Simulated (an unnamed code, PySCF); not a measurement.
Isomers of C3H4O. All species are isolated molecules in the gas phase. One relaxed conformer stands for each flexible species; it need not be the lowest. Strings in code marks are SMILES.

Quantity: vertical ionisation energy (energy after one electron is removed minus that of the parent at the parent's geometry), in eV. The restricted reference of `C=CC=O` is unstable towards unrestricted orbitals.

Level 1: B3LYP/6-31G* // PBE-D3(BJ)/def2-TZVP (PySCF)
Level 2: PBE/6-31G* // PBE-D3(BJ)/def2-TZVP (PySCF)
Level 3: minus the HOMO energy of PBE-D3(BJ)/def2-TZVP (PySCF)
Level 4: HF/cc-pVTZ // PBE-D3(BJ)/def2-TZVP (unnamed code)

| species | level 1 | level 2 | level 3 | level 4 |
|---|---|---|---|---|
| `C1[C@@H]2O[C@H]12` | 8.97 | 8.78 | 5.22 | 8.27 |
| `C#CCO` | 9.91 | 9.54 | 6.48 | 9.25 |
| `CC=C=O` | 8.86 | 8.71 | 5.40 | 7.98 |
| `OC1=CC1` (H–O–C–C torsion 180°) | 8.70 | 8.57 | 5.35 | 7.84 |
| `C=CC=O` (C–C–C–O torsion 180°) | 9.76 | 9.58 | 5.96 | 8.52 |
| `CC#CO` | 8.92 | 8.74 | 5.42 | 8.18 |
| `O=C1CC1` | 9.27 | 9.06 | 5.53 | 8.42 |
| `C=C1CO1` | 9.16 | 9.08 | 5.78 | 8.26 |
